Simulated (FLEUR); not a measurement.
# Magnetic state of 1 ML Cr on Os(0001), fcc site, 1 substrate layers from several starts, part 2 of 2

Aim: find out whether 1 ML Cr on Os(0001), fcc site, 1 substrate layers carries moments, and which collinear order costs least.

FLEUR MaX-R8.1; PBE; all-electron FLAPW film, Dirac cores, scalar-relativistic bands.

So far, largest spin moment in the muffin-tin sphere (μB): step 2 (start 1: ferro +) 0.501; step 3 (order 2, typed as antiferro q=(0,1/2,0) +-) 2.62.

## 4. Run 3 (no spin polarisation)

A spinless run gives the zero against which the gain from the moments is read.

The k list default-1 (kpts.xml, not shown) is a Γ-centred 12×12×1 mesh.

The input, inp.xml:

```
<?xml version="1.0" encoding="UTF-8" standalone="no"?>
<fleurInput fleurInputVersion="0.39">
   <comment>
      CrOs
   </comment>
   <calculationSetup>
      <cutoffs Kmax="3.6" Gmax="10.8" GmaxXC="10.8" numbands="0"/>
      <scfLoop itmax="120" minDistance="0.00002" maxIterBroyd="15" imix="Anderson" alpha="0.03" precondParam="0.0" spinf="2.0" sdNocoIR="T"/>
      <coreElectrons ctail="T" frcor="F" kcrel="0" coretail_lmax="0"/>
      <xcFunctional name="pbe" relativisticCorrections="F"/>
      <magnetism jspins="1"/>
      <soc l_soc="F" theta="0.0" phi="0.0" spav="F"/>
      <expertModes spex="0" secvar="F"/>
      <geometryOptimization l_f="F" forcealpha="1.0" forcemix="BFGS" epsdisp="0.00001" epsforce="0.00001"/>
      <ldaU l_linMix="F" mixParam="0.05" spinf="1.0"/>
   </calculationSetup>
   <cell>
      <bzIntegration valenceElectrons="28.0" mode="hist" fermiSmearingEnergy="0.00293995">
         <kPointListSelection listName="default-1"/>
         <xi:include xmlns:xi="http://www.w3.org/2001/XInclude" href="kpts.xml"> </xi:include>
      </bzIntegration>
      <xi:include xmlns:xi="http://www.w3.org/2001/XInclude" href="sym.xml"> </xi:include>
      <filmLattice scale="1.0" dVac="9.58" dTilda="12.08">
         <bravaisMatrixFilm>
            <row-1>    5.1667001356448914     0.0000000143052268</row-1>
            <row-2>   -2.5833500802096001     4.4744935640505812</row-2>
         </bravaisMatrixFilm>
         <vacuumEnergyParameters vacuum="1" spinUp="-.25" spinDown="-.25"/>
         <vacuumEnergyParameters vacuum="2" spinUp="-.25" spinDown="-.25"/>
      </filmLattice>
   </cell>
   <atomSpecies>
      <species name="Osmium (Os)" element="Os" atomicNumber="76">
         <mtSphere radius="2.38" gridPoints="787" logIncrement="0.017"/>
         <atomicCutoffs lmax="8" lnonsphr="6"/>
         <electronConfig flipSpins="F">
            <coreConfig>(1s1/2) (2s1/2) (2p1/2) (2p3/2) (3s1/2) (3p1/2) (3p3/2) (4s1/2) (3d3/2) (3d5/2) (4p1/2) (4p3/2) (5s1/2) (4d3/2) (4d5/2) (4f5/2) (4f7/2)</coreConfig>
            <valenceConfig>(5p1/2) (5p3/2) (6s1/2) (5d3/2) (5d5/2)</valenceConfig>
            <stateOccupation state="(5d3/2)" spinUp="1.200000" spinDown="1.200000"/>
            <stateOccupation state="(5d5/2)" spinUp="1.800000" spinDown="1.800000"/>
         </electronConfig>
         <energyParameters s="6" p="6" d="5" f="5"/>
         <lo type="SCLO" l="1" n="5" eDeriv="0"/>
      </species>
      <species name="Chromium (Cr)" element="Cr" atomicNumber="24">
         <mtSphere radius="2.38" gridPoints="787" logIncrement="0.015"/>
         <atomicCutoffs lmax="8" lnonsphr="6"/>
         <electronConfig flipSpins="F">
            <coreConfig>(1s1/2) (2s1/2) (2p1/2) (2p3/2)</coreConfig>
            <valenceConfig>(3s1/2) (3p1/2) (3p3/2) (4s1/2) (3d3/2) (3d5/2)</valenceConfig>
            <stateOccupation state="(4s1/2)" spinUp="0.500000" spinDown="0.500000"/>
            <stateOccupation state="(3d3/2)" spinUp="1.000000" spinDown="1.000000"/>
            <stateOccupation state="(3d5/2)" spinUp="1.500000" spinDown="1.500000"/>
         </electronConfig>
         <energyParameters s="4" p="4" d="3" f="4"/>
         <lo type="SCLO" l="0" n="3" eDeriv="0"/>
         <lo type="SCLO" l="1" n="3" eDeriv="0"/>
      </species>
   </atomSpecies>
   <atomGroups>
      <atomGroup species="Osmium (Os)">
         <filmPos label="                   1">.0000000000 .0000000000 -2.0077129925</filmPos>
         <force calculate="T" relaxXYZ="TTT"/>
      </atomGroup>
      <atomGroup species="Chromium (Cr)">
         <filmPos label="                   2">-1.000/3.000 1.000/3.000 2.0077129925</filmPos>
         <force calculate="T" relaxXYZ="TTT"/>
      </atomGroup>
   </atomGroups>
   <output dos="F" band="F" slice="F">
      <bandDOS minEnergy="-.5*Htr" maxEnergy="0.5*Htr" sigma="0.015" storeEVData="T"/>
      <plotting iplot="0" polar="F">
         <plot TwoD="T" vec1="  1.0  0.0  0.0" vec2="  0.0  1.0  0.0" vec3="  0.0  0.0  1.0" zero="  0.0  0.0 -0.5" file="plot"/>
      </plotting>
      <moessbauerParams electricFieldGradient="F" isomerShift="F" coreHyperfine="F" valenceHyperfine="F"/>
   </output>
</fleurInput>
```

The input, crystal.txt:

```
CrOs
&input film=T cartesian=F /
2.73409996739  0.00000000757  0.00000000000
-1.36704999025  2.36780002446  0.00000000000
0.00000000000  0.00000000000  1.00000000000
1.8897261246
1.0 1.0 1.0

2
76 0.00000000000  0.00000000000  -2.00771299250
24 0.66666666667  0.33333333333  2.00771299250

&kpt div1=12 div2=12 div3=1 gamma=T /
```

Run with:

```sh
OMP_NUM_THREADS=1 inpgen -f crystal.txt > inpgen.log  # inp.xml is then edited as shown
OMP_NUM_THREADS=1 mpirun -n 2 fleur_MPI > fleur.log
```

What it wrote:

```text
[banner, memory and clock lines left out]
Welcome to FLEUR        (www.flapw.de)
      MaX-Release 8.1          (www.max-centre.eu)

 ========== k-point set info ==========
 Selected k-point list: default-1
 k-point list type: mesh
 0 x 0 x 0
 Number of k points: 20

 [... set-up left out ...]
 Iteration:     1   Distance:      49.76723535 me/bohr^3
 Iteration:     2   Distance:      21.27708346 me/bohr^3
 Iteration:     3   Distance:      20.13015750 me/bohr^3
 Iteration:     4   Distance:      16.96186536 me/bohr^3
 Iteration:     5   Distance:       8.42301912 me/bohr^3
[...]
<FermiEnergy value="-0.1709778707" units="Htr"/>
         [... left out ...]
         <totalEnergy value="   -18332.7725849396" units="Htr">
            <sumOfEigenvalues value="   -11263.9798165111">
               <coreElectrons value="-11233.3689315733"/>
               <valenceElectrons value="-30.6108849378"/>
            </sumOfEigenvalues>
         [... left out ...]
            <freeEnergy value="-18332.7754390178"/>
            <extrapolationTo0K value="-18332.7740119787"/>
         </totalEnergy>
         <densityConvergence units="me/bohr^3">
            <chargeDensity spin="1" distance="0.0000057667"/>
         </densityConvergence>
      </iteration>
```

Elapsed: 25 s, on 2 MPI ranks of Arm Neoverse V1, shared host; peak memory 0.14 GiB; 50 s of CPU time.

Numbers from this step:

* free energy: -498860.2334 eV
* program's band gap on this mesh (in a metal only a level spacing): 0.05678 eV
* final state: non-magnetic (no spin polarisation)

It lies 0.667 meV a seeded atom over the first start.

## 5. Ranking

Free energies are divided by the number of seeded atoms, so that cells of unlike size compare. Wavevectors q in the names are fractions of the primitive cell's reciprocal vectors.

Orders:

```csv
start,final state,typed order kept,energy over the lowest (meV a seeded atom),largest sphere moment (μB),net moment (μB a primitive cell),mesh matched,CPU time (s)
ferro +,"ferromagnetic, with opposed induced moments",yes,195.8,0.5012,0.4908,yes,286.3
"antiferro q=(0,1/2,0) +-",antiferromagnetic,yes,0,2.617,0,yes,897.2
no spin polarisation,non-magnetic,-,196.5,0,0,yes,49.81
```

## 6. Spin–orbit coupling, moments along z

Spin–orbit coupling ties the spins to the lattice and lets orbital moments form.

A new self-consistent run of the start antiferro q=(0,1/2,0) +-, with the moments along z. The k list default-1 (kpts.xml, not shown) is a Γ-centred 12×6×1 mesh.

The input, inp.xml:

```
<?xml version="1.0" encoding="UTF-8" standalone="no"?>
<fleurInput fleurInputVersion="0.39">
   <comment>
      CrOs
   </comment>
   <calculationSetup>
      <cutoffs Kmax="3.6" Gmax="10.8" GmaxXC="10.8" numbands="136"/>
      <scfLoop itmax="120" minDistance="0.00002" maxIterBroyd="15" imix="Anderson" alpha="0.03" precondParam="0.0" spinf="2.0" sdNocoIR="T"/>
      <coreElectrons ctail="T" frcor="F" kcrel="0" coretail_lmax="0"/>
      <xcFunctional name="pbe" relativisticCorrections="F"/>
      <magnetism jspins="2"/>
      <soc l_soc="T" theta="0.0" phi="0.0" spav="F"/>
      <expertModes spex="0" secvar="F"/>
      <geometryOptimization l_f="F" forcealpha="1.0" forcemix="BFGS" epsdisp="0.00001" epsforce="0.00001"/>
      <ldaU l_linMix="F" mixParam="0.05" spinf="1.0"/>
   </calculationSetup>
   <cell>
      <bzIntegration valenceElectrons="56.0" mode="hist" fermiSmearingEnergy="0.00293995">
         <kPointListSelection listName="default-1"/>
         <xi:include xmlns:xi="http://www.w3.org/2001/XInclude" href="kpts.xml"> </xi:include>
      </bzIntegration>
      <xi:include xmlns:xi="http://www.w3.org/2001/XInclude" href="sym.xml"> </xi:include>
      <filmLattice scale="1.0" dVac="9.58" dTilda="12.08">
         <bravaisMatrixFilm>
            <row-1>    5.1667001972688604     0.0000000000000000</row-1>
            <row-2>   -5.1667001972688604     8.9489870356557599</row-2>
         </bravaisMatrixFilm>
         <vacuumEnergyParameters vacuum="1" spinUp="-.25" spinDown="-.25"/>
         <vacuumEnergyParameters vacuum="2" spinUp="-.25" spinDown="-.25"/>
      </filmLattice>
   </cell>
   <atomSpecies>
      <species name="Osmium (Os)" element="Os" atomicNumber="76">
         <mtSphere radius="2.38" gridPoints="787" logIncrement="0.017"/>
         <atomicCutoffs lmax="8" lnonsphr="6"/>
         <electronConfig flipSpins="F">
            <coreConfig>(1s1/2) (2s1/2) (2p1/2) (2p3/2) (3s1/2) (3p1/2) (3p3/2) (4s1/2) (3d3/2) (3d5/2) (4p1/2) (4p3/2) (5s1/2) (4d3/2) (4d5/2) (4f5/2) (4f7/2)</coreConfig>
            <valenceConfig>(5p1/2) (5p3/2) (6s1/2) (5d3/2) (5d5/2)</valenceConfig>
            <stateOccupation state="(5d3/2)" spinUp="1.200000" spinDown="1.200000"/>
            <stateOccupation state="(5d5/2)" spinUp="1.800000" spinDown="1.800000"/>
         </electronConfig>
         <energyParameters s="6" p="6" d="5" f="5"/>
         <lo type="SCLO" l="1" n="5" eDeriv="0"/>
      </species>
      <species name="Chromium (2.500" element="Cr" atomicNumber="24">
         <mtSphere radius="2.38" gridPoints="787" logIncrement="0.015"/>
         <atomicCutoffs lmax="8" lnonsphr="6"/>
         <electronConfig flipSpins="F">
            <coreConfig>(1s1/2) (2s1/2) (2p1/2) (2p3/2)</coreConfig>
            <valenceConfig>(3s1/2) (3p1/2) (3p3/2) (4s1/2) (3d3/2) (3d5/2)</valenceConfig>
            <stateOccupation state="(4s1/2)" spinUp="0.5" spinDown="0.5"/>
            <stateOccupation state="(3d3/2)" spinUp="1.0" spinDown="1.0"/>
            <stateOccupation state="(3d5/2)" spinUp="2.75" spinDown="0.25"/>
         </electronConfig>
         <energyParameters s="4" p="4" d="3" f="4"/>
         <lo type="SCLO" l="0" n="3" eDeriv="0"/>
         <lo type="SCLO" l="1" n="3" eDeriv="0"/>
      </species>
      <species name="Chromium (-2.500" element="Cr" atomicNumber="24">
         <mtSphere radius="2.38" gridPoints="787" logIncrement="0.015"/>
         <atomicCutoffs lmax="8" lnonsphr="6"/>
         <electronConfig flipSpins="F">
            <coreConfig>(1s1/2) (2s1/2) (2p1/2) (2p3/2)</coreConfig>
            <valenceConfig>(3s1/2) (3p1/2) (3p3/2) (4s1/2) (3d3/2) (3d5/2)</valenceConfig>
            <stateOccupation state="(4s1/2)" spinUp="0.5" spinDown="0.5"/>
            <stateOccupation state="(3d3/2)" spinUp="1.0" spinDown="1.0"/>
            <stateOccupation state="(3d5/2)" spinUp="0.25" spinDown="2.75"/>
         </electronConfig>
         <energyParameters s="4" p="4" d="3" f="4"/>
         <lo type="SCLO" l="0" n="3" eDeriv="0"/>
         <lo type="SCLO" l="1" n="3" eDeriv="0"/>
      </species>
   </atomSpecies>
   <atomGroups>
      <atomGroup species="Osmium (Os)">
         <filmPos label="                   1">.0000000000 .0000000000 -2.0077129925</filmPos>
         <force calculate="T" relaxXYZ="TTT"/>
      </atomGroup>
      <atomGroup species="Osmium (Os)">
         <filmPos label="                   2">.0000000000 1.000/2.000 -2.0077129925</filmPos>
         <force calculate="T" relaxXYZ="TTT"/>
      </atomGroup>
      <atomGroup species="Chromium (2.500">
         <filmPos label="                   3">-1.000/3.000 1.000/6.000 2.0077129925</filmPos>
         <force calculate="T" relaxXYZ="TTT"/>
      </atomGroup>
      <atomGroup species="Chromium (-2.500">
         <filmPos label="                   4">-1.000/3.000 -1.000/3.000 2.0077129925</filmPos>
         <force calculate="T" relaxXYZ="TTT"/>
      </atomGroup>
   </atomGroups>
   <output dos="F" band="F" slice="F">
      <bandDOS minEnergy="-.5*Htr" maxEnergy="0.5*Htr" sigma="0.015" storeEVData="T"/>
      <plotting iplot="0" polar="F">
         <plot TwoD="T" vec1="  1.0  0.0  0.0" vec2="  0.0  1.0  0.0" vec3="  0.0  0.0  1.0" zero="  0.0  0.0 -0.5" file="plot"/>
      </plotting>
      <moessbauerParams electricFieldGradient="F" isomerShift="F" coreHyperfine="F" valenceHyperfine="F"/>
   </output>
</fleurInput>
```

The input, crystal.txt:

```
CrOs
&input film=T cartesian=F /
2.73410000000  0.00000000000  0.00000000000
-2.73410000000  4.73560000000  0.00000000000
0.00000000000  0.00000000000  1.00000000000
1.8897261246
1.0 1.0 1.0

4
76 0.00000000000  0.00000000000  -2.00771299250
76 0.00000000000  0.50000000000  -2.00771299250
24 0.66666650000  0.16666650000  2.00771299250 : 2.500
24 0.66666650000  0.66666650000  2.00771299250 : -2.500

&soc 0.0000000 0.0000000 /
&kpt div1=12 div2=6 div3=1 gamma=T /
```

What it wrote:

```text
[banner, memory and clock lines left out]
Welcome to FLEUR        (www.flapw.de)
      MaX-Release 8.1          (www.max-centre.eu)

 ========== k-point set info ==========
 Selected k-point list: default-1
 k-point list type: mesh
 12 x 6 x 1
 Number of k points: 72

 [... set-up left out ...]
 Iteration:     1   Distance:      47.76089651 me/bohr^3
 Iteration:     2   Distance:      21.35266946 me/bohr^3
 Iteration:     3   Distance:      18.43975444 me/bohr^3
 Iteration:     4   Distance:       7.91694451 me/bohr^3
 Iteration:     5   Distance:       7.92184508 me/bohr^3
 Iteration:     6   Distance:       8.23172727 me/bohr^3
 Iteration:     7   Distance:       5.22175537 me/bohr^3
 Iteration:     8   Distance:       3.74138547 me/bohr^3
 Iteration:     9   Distance:       2.19695068 me/bohr^3
 Iteration:    10   Distance:       2.34464625 me/bohr^3
[... 22 iterations left out ...]
 Iteration:    33   Distance:       0.00270813 me/bohr^3
 Iteration:    34   Distance:       0.00172112 me/bohr^3
 Iteration:    35   Distance:       0.00094722 me/bohr^3
 Iteration:    36   Distance:       0.00075054 me/bohr^3
 Iteration:    37   Distance:       0.00056920 me/bohr^3
 Iteration:    38   Distance:       0.00048090 me/bohr^3
 Iteration:    39   Distance:       0.00023758 me/bohr^3
 Iteration:    40   Distance:       0.00007788 me/bohr^3
 Iteration:    41   Distance:       0.00009873 me/bohr^3
 Iteration:    42   Distance:       0.00001837 me/bohr^3

 ********************************************************************
 Run finished successfully
 Stop message:
   all done
 ********************************************************************

--- out.xml (last complete iteration) ---
<iteration numberForCurrentRun="   42" overallNumber="   42">
         [... left out ...]
         <bandgap value="0.0000002830" units="eV"/>
         <sumValenceSingleParticleEnergies value="-61.4301937814" units="Htr"/>
         <FermiEnergy value="-0.1721637916" units="Htr"/>
         [... left out ...]
         <magneticMomentsInMTSpheres units="muBohr">
            <globalMagMoment atomType="1" vec="0.00000   0.00000   0.05966"/>
            <globalMagMoment atomType="2" vec="0.00000   0.00000  -0.05966"/>
            <globalMagMoment atomType="3" vec="0.00000   0.00000   2.61617"/>
            <globalMagMoment atomType="4" vec="0.00000   0.00000  -2.61617"/>
         </magneticMomentsInMTSpheres>
         <orbitalMomentsInMTSpheres units="muBohr">
            <globalMagMoment atomType="1" vec="0.00000   0.02652   0.00026"/>
            <globalMagMoment atomType="2" vec="0.00000  -0.02652  -0.00026"/>
            <globalMagMoment atomType="3" vec="0.00000  -0.00285  -0.01427"/>
            <globalMagMoment atomType="4" vec="0.00000   0.00285   0.01427"/>
         </orbitalMomentsInMTSpheres>
         [... left out ...]
         <totalEnergy value="   -36665.6375000025" units="Htr">
            <sumOfEigenvalues value="   -22528.4222605229">
               <coreElectrons value="-22466.9920667416"/>
               <valenceElectrons value="-61.4301937814"/>
            </sumOfEigenvalues>
         [... left out ...]
            <freeEnergy value="-36665.6408699020"/>
            <extrapolationTo0K value="-36665.6391849523"/>
         </totalEnergy>
         <densityConvergence units="me/bohr^3">
            <chargeDensity spin="1" distance="0.0000114048"/>
            <chargeDensity spin="2" distance="0.0000116283"/>
            <overallChargeDensity distance="0.0000183669"/>
            <spinDensity distance="0.0000139008"/>
         </densityConvergence>
      </iteration>
```

It took 23 min on 2 MPI ranks; peak memory 1.2 GiB; 45 min of CPU time.

Spin moment in the muffin-tin sphere by atom:

```csv
atom,spin moment in the muffin-tin sphere (μB)
Os1,0.06
Os2,-0.06
Cr3,2.62
Cr4,-2.62
```

This step gave:

* free energy: -997722.9157 eV
* program's band gap on this mesh (in a metal only a level spacing): 2.83e-7 eV
* magnetization: 0 μB
* final state: antiferromagnetic
* orbital moment along the spin: -0.01427 μB

Orbital moment in the sphere, along the spin axis by atom:

```csv
atom,"orbital moment in the sphere, along the spin axis (μB)"
Os1,0.0003
Os2,-0.0003
Cr3,-0.0143
Cr4,0.0143
```

## 7. What came out

* lowest state found: antiferromagnetic (typed antiferro q=(0,1/2,0) +-)
* largest site spin moment: 2.62 μB
* next finished state: ferromagnetic, with opposed induced moments, 196 meV a seeded atom higher
* energy gained by spin polarisation: 196 meV a seeded atom
* orbital moment on the atom of largest spin, along its spin (spin–orbit run): -0.0143 μB

What this shows: The lowest state found is antiferromagnetic, reached from the start antiferro q=(0,1/2,0) +-, with moments up to 2.62 μB. The next finished state costs 196 meV a seeded atom. On the atom of largest spin the orbital moment is almost quenched. This is the lowest of 3 finished starts, no proof of the ground state. With one substrate layer the cell is a free-standing, unrelaxed film and no surface; fcc and hcp sites are then the same.

[Logs and program files are shortened in this print: banners, set-up blocks, solver, clock and traceback lines can be left out without a mark of their own.]

[Logs are printed without paths, hosts, clocks, repeated set-up lines and the standing remarks that a program may print on its own settings, such as how far it seeks lower states.]

[Hosts, paths, dates, database ids (printed as entryN), source tags and the programs' standing remarks are cut or masked in the printed files.]

[Where a cell is said to come from a database of computed structures, the database is the Materials Project.]
